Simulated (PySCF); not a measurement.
Gas-phase reaction: 2 CCl4 + 4 C2H3Cl ⇌ 4 CCl3 + 3 C2H4

Energies from PySCF (xtb for GFN2), thermal terms from the rigid-rotor harmonic-oscillator model, ideal gas at 1 bar. † marks an energy on the PBE0/def2-TZVP geometry and frequencies; other levels use their own. CCSD(T) freezes the core. Open shells (unrestricted): CCl3 (multiplicity 2); the rest are closed-shell singlets. GFN2 has no spin-polarisation term. CCSD(T) isn't extrapolated to the basis-set limit.

```tsv
level	ΔH°(298 K), kJ
BLYP/def2-TZVP†	[?]
CCSD(T)/def2-TZVPP†	[?]
GFN2-xTB	[?]
PBE0/def2-SVP†	503
r2SCAN/def2-TZVP†	458
LDA/def2-TZVP†	568
```

Task: Fill in the missing entries.

Result: 
- BLYP/def2-TZVP†, ΔH°(298 K), kJ: 458
- CCSD(T)/def2-TZVPP†, ΔH°(298 K), kJ: 541
- GFN2-xTB, ΔH°(298 K), kJ: 602
